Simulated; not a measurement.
Unnamed-code run on MoS₂ (P3m1, 6 atoms in the cell): self-consistent single point.

Computed with PBE, PAW files (plane waves; the unnamed code).

```xyz
6
Lattice="1.5721 -2.7230 0.0000 1.5721 2.7230 0.0000 0.0000 0.0000 12.2385" Properties=species:S:1:pos:R:3 pbc="T T T"
Mo     1.5721     0.9077     3.1096
Mo     1.5721    -0.9077     9.1789
S      1.5721     0.9077    10.7576
S      1.5721    -0.9077     4.6384
S      1.5721    -0.9077     1.4809
S      1.5721     0.9077     7.6001
```

Reference input (self-consistent single point, DFT, PBE, plane waves, PAW files): basis.ecutwfc = 420 eV; kpoints.mp_grid.grid = 9 9 2; hamiltonian.xc = pbe; hamiltonian.pseudopotentials = {kind: paw} (the program's default PAW files); scf.occupations.method = fermi_dirac; scf.occupations.width = 0.01 eV. This run's input differs from it in these lines:

Input for the unnamed code:
```diff
@@ -13,3 +13,3 @@
 basis:
-  ecutwfc: 420.0 eV
+  ecutwfc: 170.0 eV
 kpoints:
```

The program printed (abridged):

```
SCF iter   1: F=—  HF=-13509.758119 eV  |F-HF|=—  |Δ(HF+E_count)|=         —  Δρ=1.07e-1  dr2=1.33e1  ethr=3.10e-3  ⟨swp⟩=6.7  Hψ=3402  notcnv=0
all-band conjugate gradients solve this SCF's bands
preconditioner: auto → Resta (q_TF=auto, 2.428 Å⁻¹)
SCF iter   2: F=—  HF=-13506.149146 eV  |F-HF|=—  |Δ(HF+E_count)|=    3.61e0  Δρ=5.45e-2  dr2=3.45e0  ethr=3.10e-3  ⟨swp⟩=2.0  Hψ=1695  notcnv=0  defer=34
   [... lines left out ...]
SCF iter   5: F=—  HF=-13504.998428 eV  |F-HF|=—  |Δ(HF+E_count)|=   6.85e-4  Δρ=5.83e-4  dr2=5.99e-4  ethr=1.05e-5  ⟨swp⟩=2.0  Hψ=1167  notcnv=0  defer=36
SCF iter   6: F=—  HF=-13504.998832 eV  |F-HF|=—  |Δ(HF+E_count)|=   4.04e-4  Δρ=9.98e-5  dr2=1.50e-5  ethr=1.15e-6  ⟨swp⟩=2.0  Hψ=1227  notcnv=0  defer=36
SCF iter   7: F=—  HF=-13504.994477 eV  |F-HF|=—  |Δ(HF+E_count)|=   4.35e-3  Δρ=4.28e-5  dr2=2.35e-6  ethr=2.88e-8  ⟨swp⟩=2.1  Hψ=1165  notcnv=0  defer=36
SCF iter   8: F=-13504.994479 eV  HF=-13504.994479 eV  |F-HF|=4.36e-8  |Δ(HF+E_count)|=   2.04e-6  Δρ=5.50e-6  dr2=3.55e-8  ethr=1.92e-10  ⟨swp⟩=8.6  Hψ=3664  notcnv=0
SCF 1 converged in 8 iterations: F = -13504.994479 eV  dr2 = 3.55e-8
Free energy (F): -13504.994479 eV
Internal energy: -13504.994479 eV  (E = F + TS)
E sigma→0 (E₀):  -13504.994479 eV
Fermi energy:    11.696140 eV
--- Forces (eV/Å), atoms counted from 1 ---
  atom   1  Mo    -0.00000000    -0.00000000    -1.71894016
  atom   2  Mo     0.00000000     0.00000000     0.00568581
  atom   3  S     -0.00000000     0.00000000    -0.60011748
  atom   4  S      0.00000000    -0.00000000     0.32001137
  atom   5  S      0.00000000     0.00000000     1.39099702
  atom   6  S      0.00000000     0.00000000     0.60235798
--- Stress (GPa, compression-positive) ---
        7.398355       0.000000       0.000000
        0.000000       7.398355       0.000000
        0.000000       0.000000      -2.137317
  P = ⅓ Tr σ = 4.2198 GPa (42.198 kbar)
  The stress holds the Pulay correction. Without it, at fixed plane waves, as pw.x and ABINIT print it: P = -112.4500 GPa
```

The run converged in 8 iterations. Against the reference run the free energy goes up by 3.42 eV/atom, the pressure goes from 3.28 to 4.22 GPa, the largest force goes from 1.496 to 1.719 eV/Å and the gap on the mesh goes from 0.896 to 0.925 eV.

The starting cell has typed, rounded lattice constants, without a prior relaxation at this level. Its lattice was rescaled by up to half a per cent. One atom was moved a little off its site on purpose. Forces in this geometry exceed 1 eV/Å. The unnamed code's pressure includes its estimate of the finite-basis (Pulay) stress. Without the estimate this run gives -112.45 GPa. The cutoff lies below the one recommended for these files.
